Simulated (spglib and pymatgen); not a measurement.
## Tb4HfAl15 structure problem

```cif
data_Al45Hf3Tb12
_chemical_formula_sum 'Tb12 Hf3 Al45'
_space_group_name_H-M_alt 'R-3m :H'
_space_group_IT_number 166
_space_group_name_Hall '-R 3 2"'
_cell_length_a 6.05102
_cell_length_b 6.05102
_cell_length_c 36.02402
_cell_angle_alpha 90.000
_cell_angle_beta 90.000
_cell_angle_gamma 120.000
loop_
_atom_site_label
_atom_site_type_symbol
_atom_site_symmetry_multiplicity
_atom_site_Wyckoff_symbol
_atom_site_fract_x
_atom_site_fract_y
_atom_site_fract_z
_atom_site_occupancy
Tb1 Tb 6 c 0.00000 0.00000 0.13095 1
Tb2 Tb 6 c 0.00000 0.00000 0.39988 1
Hf1 Hf 3 a 0.00000 0.00000 0.00000 1
Al1 Al 9 e 0.00000 0.50000 0.00000 1
Al2 Al 18 h 0.50250 0.00499 0.13342 1
Al3 Al 18 h 0.36122 0.18061 0.06423 1
```

Task: List the strongest reflections for neutron radiation (λ = 1.5401 Å).

Result: Simulated powder pattern, neutron, λ = 1.5401 Å (kinematic, ideal powder, no thermal factors, coherent scattering alone; the 30 strongest lines at most, above 1 %, up to 2θ = 90°):

```
2θ (°)  I/Imax (%)                      hkl
------  ----------  -----------------------
24.21           12               (1 0 -1 7)
26.06          9.8               (0 1 -1 8)
29.49           13               (1 1 -2 0)
34.55           14               (2 0 -2 2)
35.65           45               (0 2 -2 4)
36.45           25               (2 0 -2 5)
37.40           52               (0 0 0 15)
38.51           65               (0 2 -2 7)
39.76           74               (2 0 -2 8)
42.62           21              (0 2 -2 10)
44.22           26              (2 0 -2 11)
47.72          8.9              (0 2 -2 13)
48.33           10              (1 1 -2 15)
60.18           20              (0 2 -2 19)
61.20           66               (2 2 -4 0)
62.50          8.1              (2 0 -2 20)
66.07          5.9  (3 0 -3 15)+(0 3 -3 15)
67.36           20              (0 2 -2 22)
69.89           34              (2 0 -2 23)
72.88           13               (4 0 -4 4)
73.37          7.2               (0 4 -4 5)
73.97          100              (2 2 -4 15)
74.68           22               (4 0 -4 7)
75.16          9.9              (0 2 -2 25)
75.49           26               (0 4 -4 8)
77.43          7.8              (4 0 -4 10)
77.91          8.5              (2 0 -2 26)
78.55           10              (0 4 -4 11)
79.77           15               (0 0 0 30)
82.26          5.7               (3 2 -5 7)
```

The structure is the DFT-relaxed one (GGA, GGA+U or r2SCAN) of Materials Project entry mp-1105883. Worked out with spglib and pymatgen to 0.01 Å.
